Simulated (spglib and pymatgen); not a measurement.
Space group Fm-3m (No. 225); a = 10.7070 Å, b = 10.7070 Å, c = 10.7070 Å, α = 90.00°, β = 90.00°, γ = 90.00°

```
atom  site  symmetry       x       y       z
----  ----  --------  ------  ------  ------
K       8c      -43m  0.2500  0.2500  0.2500
Ag      4b      m-3m  0.5000  0.5000  0.5000
Sb      4a      m-3m  0.0000  0.0000  0.0000
Cl     24e      4m.m  0.0000  0.0000  0.2479
```

Task: What layers does a cut along (111) meet, and what is the surface unit cell?

Result: Surface mesh 7.571 Å × 7.571 Å, angle 120.0°, area 49.64 Å². The stacking repeats (up to a lateral shift) every 6.182 Å. Layers (atoms within 0.1 Å grouped), per mesh:

| layer | height (Å) | atoms | formal charge | gap to next (Å) |
|---|---|---|---|---|
| 1 | 0.01 | K Cl3 | -2 | 1.54 |
| 2 | 1.55 | Sb | +3 | 1.54 |
| 3 | 3.08 | Cl3 K | -2 | 1.56 |
| 4 | 4.64 | Ag | +1 | 1.56 |

With formal charges K +1, Ag +1, Sb +3, Cl -1: every repeat unit of whole layers carries a dipole, Tasker type III (polar); the ideal cut needs charge compensation.

Coordinates from mp-1110873 of the Materials Project (computed, not measured). By spglib and pymatgen, symprec 0.01 Å.
